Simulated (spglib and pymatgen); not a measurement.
Space group Pnma (No. 62); a = 9.7573 Å, b = 3.2258 Å, c = 10.6589 Å, α = 90.00°, β = 90.00°, γ = 90.00°

| atom | site | symmetry | x | y | z |
|---|---|---|---|---|---|
| Hf | 4c | .m. | 0.4306 | 0.2500 | 0.3753 |
| Hf | 4c | .m. | 0.1060 | 0.7500 | 0.4068 |
| Hf | 4c | .m. | 0.2271 | 0.7500 | 0.1465 |
| N | 4c | .m. | 0.0085 | 0.7500 | 0.2246 |
| N | 4c | .m. | 0.1035 | 0.2500 | 0.5297 |
| N | 4c | .m. | 0.1412 | 0.2500 | 0.0179 |
| N | 4c | .m. | 0.2386 | 0.2500 | 0.2852 |

Primitive lattice vectors (Å):
```
 9.7573   0.0000   0.0000
 0.0000   3.2258   0.0000
 0.0000   0.0000  10.6589
```

**Question.** Give the reciprocal lattice vectors (with 2π) and the volume of the Brillouin zone.

**Answer.** rows in 1/Å:
```
0.6439  0.0000  0.0000
0.0000  1.9478  0.0000
0.0000  0.0000  0.5895
```

Zone volume 0.7394 Å⁻³.

**Question.** Reduce the Γ-centred 3×7×2 Monkhorst–Pack mesh by symmetry and time reversal: how many points are left?

**Answer.** 16 of 42.

Coordinates from mp-776470 of the Materials Project (computed, not measured). Analysis: spglib and pymatgen, 0.01 Å.
